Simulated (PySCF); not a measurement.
Gas-phase reaction: SiHI3 + 4 H → SiH3I + 2 HI, at 1800 K and a standard pressure of 1 bar. Level: CCSD(T)/def2-SVP†.

Method: PySCF energies plus ideal-gas RRHO corrections (1 bar). † marks an energy on the PBE0/def2-TZVP geometry and frequencies. CCSD(T) freezes the core. Open shells (unrestricted): H (multiplicity 2); the rest are closed-shell singlets. I: scalar-relativistic def2 core potential, no spin-orbit coupling. CCSD(T) isn't extrapolated to the basis-set limit; its ΔH°(298 K) is -739.0 kJ in def2-SVP and -748.8 kJ in def2-TZVPP. The harmonic model lacks anharmonicity and excited electronic states, which grow with temperature; levels with a mode under 35 cm⁻¹ are left out. Soft modes under 120 cm⁻¹ make the harmonic entropy rough for SiHI3.

| species | E (Ha) | H(1800 K) − E (kJ/mol) | S°(1800 K) (J/mol/K) |
|---|---|---|---|
| SiHI3 | -1179.98349 | 199.6 | 550.6 |
| H | -0.49928 | 37.4 | 152.1 |
| SiH3I | -587.52933 | 208.8 | 415.1 |
| HI | -297.37578 | 71.5 | 263.0 |
E: electronic energy; H − E holds the zero-point and thermal terms. 1 Ha = 2625.5 kJ/mol.

Work out ΔH°, ΔS°, ΔG° and log10 K from these numbers.

1. ΔE = 1×(-587.52933) + 2×(-297.37578) − 1×(-1179.98349) − 4×(-0.49928) = -0.30028 Ha = -788.4 kJ.
2. Δ(H − E) = 1×(208.8) + 2×(71.5) − 1×(199.6) − 4×(37.4) = 2.6 kJ, so ΔH° = -785.8 kJ.
3. ΔS° = 1×(415.1) + 2×(263.0) − 1×(550.6) − 4×(152.1) = -217.9 J/K; the number of gas molecules changes by -2.
4. ΔG° = ΔH° − TΔS° = -785.8 − 1800×(-217.9)/1000 = -393.6 kJ.
5. log10 K = −ΔG°/(RT ln 10) = 11.42, with RT ln 10 = 34.46 kJ/mol; at standard pressures the products are favoured.
6. A shift of 10 kJ in ΔE would move log10 K by 0.29 here.
For scale, ΔH°(298 K) is -739 kJ at this level, -736 kJ at ωB97M-V/def2-TZVP†, and runs from -994 to -579 kJ over the 18 levels computed; the NASA 1993 table gives -747 kJ (entries not checked at source).
